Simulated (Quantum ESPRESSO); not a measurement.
Field gradients of KAs4BrO6 from a PBE PAW density (pw.x of a modified build of Quantum ESPRESSO, JTH datasets) with the all-electron reconstruction of Petrilli and co-workers. The input of pw.x:

```
&CONTROL
  calculation = 'scf'
  prefix = 'x'
  pseudo_dir = './pseudo'
  outdir = './out'
  tprnfor = .true.
/
&SYSTEM
  ibrav = 0
  nat = 12
  ntyp = 4
  ecutwfc = 45
  ecutrho = 180
  occupations = 'fixed'
  nbnd = 60
/
&ELECTRONS
  conv_thr = 1e-11
/
ATOMIC_SPECIES
K 39.098 K.GGA_PBE-JTH.UPF
As 74.922 As.GGA_PBE-JTH.UPF
Br 79.904 Br.GGA_PBE-JTH.UPF
O 15.999 O.GGA_PBE-JTH.UPF
CELL_PARAMETERS angstrom
    5.347150113516     0.000000000000     0.000000000000
   -2.673575056758     4.630767836154     0.000000000000
    0.000000000000     0.000000000000     9.231110000000
ATOMIC_POSITIONS crystal
K      0.000000000000     0.000000000000     0.500000000000
As     0.666666666667     0.333333333333     0.792200000000
As     0.333333333333     0.666666666667     0.207800000000
As     0.333333333333     0.666666666667     0.792200000000
As     0.666666666667     0.333333333333     0.207800000000
Br     0.000000000000     0.000000000000     0.000000000000
O      0.500000000000     0.000000000000     0.315880000000
O      0.500000000000     0.000000000000     0.684120000000
O      0.500000000000     0.500000000000     0.315880000000
O      0.500000000000     0.500000000000     0.684120000000
O      0.000000000000     0.500000000000     0.315880000000
O      0.000000000000     0.500000000000     0.684120000000
K_POINTS automatic
5 5 3 0 0 0
```
The geometry is a computed Materials Project entry, not a measured one. It is KAs4BrO6 in P6/mmm; whether this form has been observed was not checked. Stability against distortions was not tested. Forces on the atoms reach 0.23 eV/Å at this level.

Vzz is the sum of three terms, each taken along its main axis: the smooth valence density, the ions (nucleus and frozen core) with the augmentation charges of all other spheres, and the all-electron minus smooth density in the atom's own sphere. The split hangs on the datasets.  Cores are frozen. Against all-electron runs on small test molecules, this scheme's |Vzz| missed by +10 % on K, −8 % on As, −5 % on Br, −2 to +6 % on O.

```tsv
site	smooth valence density	ions and other spheres	own sphere	Vzz (a.u.)
K (atom 1)	0.052	-0.044	___	___
As (atoms 2, 3, 4, 5)	0.043	-0.098	___	___
Br (atom 6)	-0.077	0.075	___	___
O (atoms 7, 8, 9, 10, 11, 12)	-0.173	0.425	___	___
```

### Question
Complete the blanks.

### Answer

- K (atom 1), own sphere: 0.092
- K (atom 1), Vzz (a.u.): 0.100
- As (atoms 2, 3, 4, 5), own sphere: -2.075
- As (atoms 2, 3, 4, 5), Vzz (a.u.): -2.131
- Br (atom 6), own sphere: -0.027
- Br (atom 6), Vzz (a.u.): -0.028
- O (atoms 7, 8, 9, 10, 11, 12), own sphere: 0.795
- O (atoms 7, 8, 9, 10, 11, 12), Vzz (a.u.): 1.047
